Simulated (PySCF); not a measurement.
Excitations are Tamm–Dancoff values on a coarser integration grid. The basis has no diffuse functions, so Rydberg states are missing or too high.

# C2H6N2O, SMILES `NC/N=C/O` (charge 0, multiplicity 1)

Method: PySCF 2.14.0 with r2SCAN-D4/def2-TZVP.

The HOMO is -5.99 eV. The dipole moment is 0.83 D and the LUMO comes out as -0.49 eV. The HOMO–LUMO gap comes out as 5.51 eV and the S1 excitation (TDA) is 5.71 eV. The S1 oscillator strength is 0.041. The T1 excitation (TDA) is 4.80 eV and the S1–T1 gap (TDA) is 0.92 eV. The vertical ionisation energy (Delta-SCF) is 9.10 eV and the total energy comes out as -7197.38 eV. The cost is very roughly 13 core-minutes.

Bonds (Å): N1–C2 1.447, N1–H6 1.015, N1–H7 1.015, C2–N3 1.461, C2–H8 1.094, C2–H9 1.100, N3–C4 1.260, C4–O5 1.346, C4–H10 1.095, O5–H11 0.971. Angles (°): C2–N1–H6 109.6, C2–N1–H7 109.4, H6–N1–H7 106.4, N1–C2–N3 113.6, N1–C2–H8 107.9, N1–C2–H9 108.2, N3–C2–H8 107.7, N3–C2–H9 111.5, H8–C2–H9 107.7, C2–N3–C4 117.4, N3–C4–O5 122.9, N3–C4–H10 126.3, O5–C4–H10 110.9, C4–O5–H11 106.2.
